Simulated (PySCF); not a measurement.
Gas-phase reaction: SiHBr3 + 4 SiH3 + 2 F2 → 3 SiH3Br + 2 SiH2F2

Computed with PySCF (xtb for GFN2) and rigid-rotor harmonic-oscillator thermochemistry at 1 bar. The comparison is the NASA 1993 polynomial table, which mixes measured and estimated data. After a fit of one offset per element over all species, the range-separated, M06-2X, PBE0/def2-QZVP and CCSD(T)/def2-TZVPP enthalpies, where run, lie to one side of the table for SiH3 (-20 kJ/mol), SiH2F2 (+16 kJ/mol): a fault of the table's entry, another state or a shared error of the levels is possible; this was not checked at source. † marks an energy on the PBE0/def2-TZVP geometry and frequencies; other levels use their own. MP2 freezes the core. Open shells (unrestricted): SiH3 (multiplicity 2); the rest are closed-shell singlets. GFN2 has no spin-polarisation term. Br: all electrons, no relativistic terms. For this reaction the table lies outside the span of B3LYP, CCSD(T), M06-2X, MP2, PBE0, r2SCAN, ωB97M-V, ωB97X-V in their largest bases here; which side is off was not settled. MP2 isn't extrapolated to the basis-set limit; its ΔH°(298 K) is -2181.8 kJ in def2-SVP and -2312.3 kJ in def2-TZVPP. The harmonic model lacks anharmonicity and excited electronic states, which grow with temperature; levels with a mode under 35 cm⁻¹ are left out. Soft modes under 120 cm⁻¹ make the harmonic entropy rough for SiHBr3. The table's entry may be an old estimate for SiHBr3, SiH3, SiH3Br, SiH2F2 (not checked at source).

log10 K (1 bar standard state):

```
T (K)  table  BLYP/def2-TZVP†  GFN2-xTB  MP2/def2-TZVPP†  r2SCAN/def2-TZVP†  ωB97X-V/def2-TZVP†
-----  -----  ---------------  --------  ---------------  -----------------  ------------------
800    137.1            121.7     129.0            134.5              125.5               130.3
1200    85.9             75.6      80.5             84.2               78.2                81.4
1400    71.3             62.5      66.7             69.8               64.7                67.4
2000    45.0             39.0      42.0             44.1               40.5                42.4
2500    32.8             28.0      30.5             32.2               29.3                30.8
```
Ten kJ in ΔG° is worth 0.65 decades in K at 800 K and 0.21 at 2500 K.
